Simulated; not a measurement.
Consider the reaction energy. Reaction: Nb3N5 (Cmcm) → 3 NbN (rock salt) + N2 (gas). A negative value means that the right-hand side lies lower.

NbN (rock salt, Fm-3m), 2 atoms in the cell; metallic (partly filled levels) with PBE; spin state with PBE: run without spin, k-point mesh 14×14×14 on the run's own vectors.
```yaml
crystal:
  lattice:
    - [0.00000, 2.21079, 2.21079]
    - [2.21079, 0.00000, 2.21079]
    - [2.21079, 2.21079, 0.00000]
  atoms:
    - { symbol: Nb, position: [0.50000, 0.50000, 0.50000] }
    - { symbol: N, position: [0.00000, 0.00000, 0.00000] }
```

Nb3N5 (Cmcm), 16 atoms in the cell; this is a cell whose start was taken from, or built on, an entry of a structure database, and that this text hasn't matched to a measured one; spin state with PBE: run without spin, k-point mesh 10×10×4 on the run's own vectors.
```
CELL_PARAMETERS angstrom
     -3.88894     0.00000     0.00000
      1.94447    -5.16613     0.00000
      0.00000     0.00000    10.34392
ATOMIC_POSITIONS crystal
  Nb 0.20277 0.40554 0.75000
  Nb 0.79723 0.59446 0.25000
  Nb 0.86902 0.73803 0.94102
  Nb 0.13098 0.26197 0.05898
  Nb 0.13098 0.26197 0.44102
  Nb 0.86902 0.73803 0.55898
  N  0.04677 0.09354 0.88037
  N  0.95323 0.90646 0.11963
  N  0.95323 0.90646 0.38037
  N  0.04677 0.09354 0.61963
  N  0.69106 0.38213 0.07458
  N  0.30894 0.61787 0.92542
  N  0.30894 0.61787 0.57458
  N  0.69106 0.38213 0.42542
  N  0.23592 0.47183 0.25000
  N  0.76408 0.52817 0.75000
```

An isolated N2 molecule (singlet) in a box of 11 × 11 × 13 Å.

All numbers come from an electronic-structure code, plane waves with PAW, the program's default PAW set, cutoff 420 eV, 500 eV for r2SCAN. The structures are at rest with PBE; other levels are single points on them. Neutral cells; Fermi-Dirac smearing of at most 0.05 eV in the solids, energies taken to zero width. The lattices are those relaxed with PBE, so at other levels the solids can be strained, which adds to the spread. A dispersion term (D3(BJ), or D4 for r2SCAN) was computed beside these levels and is taken off wherever the name lacks it. The PAW files were made for PBE and serve at the other functionals too. Space groups of crystals are read within 0.01 Å. No zero-point or thermal terms. Cells are local rest points, mostly with their start's symmetry. No Hubbard U is applied.

### Question
What is the computed value (r2SCAN)?

### Answer
1.96 eV, for Nb3N5 (Cmcm) → 3 NbN (rock salt) + N2 (gas).

### Question
How does the value move with the functional?

### Answer
```json
[
 {"Functional": "PBE", "value (eV)": "1.09", "less r2SCAN": "-0.87"}
]
```

The levels shown span 0.87 eV, from PBE (1.09) to r2SCAN (1.96).
